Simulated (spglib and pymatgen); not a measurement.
Nd₃Sn₅Au₆: one structure

Space group Pmmn, origin choice 1 (No. 59); a = 4.617 Å, b = 13.769 Å, c = 10.369 Å, α = β = γ = 90.00°

| atom | site | symmetry | x | y | z |
|---|---|---|---|---|---|
| Nd | 2a | mm2 | 0.0000 | 0.0000 | 0.7557 |
| Nd | 4e | m.. | 0.5000 | 0.1872 | 0.2453 |
| Sn | 4e | m.. | 0.0000 | 0.1432 | 0.4761 |
| Sn | 4e | m.. | 0.0000 | 0.3369 | 0.1199 |
| Sn | 2a | mm2 | 0.0000 | 0.0000 | 0.2292 |
| Au | 4e | m.. | 0.0000 | 0.1434 | 0.0258 |
| Au | 2b | mm2 | 0.5000 | 0.0000 | 0.0393 |
| Au | 4e | m.. | 0.0000 | 0.3410 | 0.3786 |
| Au | 2b | mm2 | 0.5000 | 0.0000 | 0.4355 |

Primitive lattice vectors (Å):
```
 4.6168   0.0000   0.0000
 0.0000  13.7692   0.0000
 0.0000   0.0000  10.3686
```

**Question.** Compute the reciprocal basis b1, b2, b3 (a_i·b_j = 2π δ_ij).

**Answer.** rows in 1/Å:
```
1.3609  0.0000  0.0000
0.0000  0.4563  0.0000
0.0000  0.0000  0.6060
```

Zone volume 0.3763 Å⁻³.

**Question.** How many irreducible k-points remain of a Γ-centred 10×4×6 mesh, with time reversal?

**Answer.** 72 of 240.

Structure: Materials Project mp-1192602, relaxed with DFT. Analysis: spglib and pymatgen, 0.01 Å.
